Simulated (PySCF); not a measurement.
Gas-phase reaction: SnHF3 + 2 H = SnH2F2 + HF

Computed with PySCF and rigid-rotor harmonic-oscillator thermochemistry at 1 bar. † marks an energy on the PBE0/def2-TZVP geometry and frequencies; other levels use their own. MP2 and CCSD(T) freeze the core. Open shells (unrestricted): H (multiplicity 2); the rest are closed-shell singlets. B3LYP is the form with VWN-RPA correlation. Sn: scalar-relativistic def2 core potential, no spin-orbit coupling. SnHF3, SnH2F2: computed as isolated molecules; such fragments, hydroxides, amides, oligomers or adducts are transient or little studied in the gas. MP2 isn't extrapolated to the basis-set limit; its ΔH°(298 K) is -345.9 kJ in def2-SVP and -373.7 kJ in def2-TZVPP. CCSD(T) isn't extrapolated to the basis-set limit; its ΔH°(298 K) is -376.0 kJ in def2-SVP and -397.6 kJ in def2-TZVPP. The harmonic model lacks anharmonicity and excited electronic states, which grow with temperature; levels with a mode under 35 cm⁻¹ are left out.

```json
[
 {"level": "B3LYP/def2-TZVP†", "ΔE electronic, kJ": "-425", "ΔH°(298 K), kJ": "-394", "ΔS°(298 K), J/K": "-76", "ΔG°(2000 K), kJ": "-201"},
 {"level": "CCSD(T)/def2-TZVPP†", "ΔE electronic, kJ": "-429", "ΔH°(298 K), kJ": "-398", "ΔS°(298 K), J/K": "-76", "ΔG°(2000 K), kJ": "-205"},
 {"level": "HF/def2-TZVP†", "ΔE electronic, kJ": "-322", "ΔH°(298 K), kJ": "-291", "ΔS°(298 K), J/K": "-76", "ΔG°(2000 K), kJ": "-99"},
 {"level": "M06-2X/def2-TZVP†", "ΔE electronic, kJ": "-404", "ΔH°(298 K), kJ": "-373", "ΔS°(298 K), J/K": "-76", "ΔG°(2000 K), kJ": "-181"},
 {"level": "MP2/def2-SVP†", "ΔE electronic, kJ": "-377", "ΔH°(298 K), kJ": "-346", "ΔS°(298 K), J/K": "-76", "ΔG°(2000 K), kJ": "-154"},
 {"level": "PBE/def2-TZVP†", "ΔE electronic, kJ": "-401", "ΔH°(298 K), kJ": "-370", "ΔS°(298 K), J/K": "-76", "ΔG°(2000 K), kJ": "-178"},
 {"level": "PBE0/def2-QZVP†", "ΔE electronic, kJ": "-414", "ΔH°(298 K), kJ": "-382", "ΔS°(298 K), J/K": "-76", "ΔG°(2000 K), kJ": "-190"},
 {"level": "PBE0/def2-SVP†", "ΔE electronic, kJ": "-409", "ΔH°(298 K), kJ": "-378", "ΔS°(298 K), J/K": "-76", "ΔG°(2000 K), kJ": "-185"},
 {"level": "PBE0/def2-TZVP", "ΔE electronic, kJ": "-409", "ΔH°(298 K), kJ": "-378", "ΔS°(298 K), J/K": "-76", "ΔG°(2000 K), kJ": "-185"},
 {"level": "r2SCAN/def2-TZVP†", "ΔE electronic, kJ": "-406", "ΔH°(298 K), kJ": "-375", "ΔS°(298 K), J/K": "-76", "ΔG°(2000 K), kJ": "-182"},
 {"level": "ωB97X-V/def2-TZVP†", "ΔE electronic, kJ": "-411", "ΔH°(298 K), kJ": "-380", "ΔS°(298 K), J/K": "-76", "ΔG°(2000 K), kJ": "-188"}
]
```
ΔH° is lowest at CCSD(T)/def2-TZVPP† and highest at HF/def2-TZVP†. No reference value is set beside these.
